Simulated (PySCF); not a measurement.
Gas-phase reaction: GaI3 + 2 H ⇌ GaI + 2 HI

Computed with PySCF and rigid-rotor harmonic-oscillator thermochemistry at 1 bar. † marks an energy on the PBE0/def2-TZVP geometry and frequencies; other levels use their own. MP2 freezes the core. Open shells (unrestricted): H (multiplicity 2); the rest are closed-shell singlets. I: scalar-relativistic def2 core potential, no spin-orbit coupling. Ga: all electrons, no relativistic terms. MP2 isn't extrapolated to the basis-set limit.

MP2/def2-SVP† gives ΔH°(298 K) = -133 kJ.

**Question.** What do PBE/def2-TZVP†, PBE0/def2-TZVP, BLYP/def2-TZVP† give?

**Answer.** PBE/def2-TZVP†: -207 kJ; PBE0/def2-TZVP: -189 kJ; BLYP/def2-TZVP†: -266 kJ. For scale, ΔH°(298 K) is -133 kJ at this level, -210 kJ at ωB97M-V/def2-TZVP†, and runs from -309 to -116 kJ over the 18 levels computed.
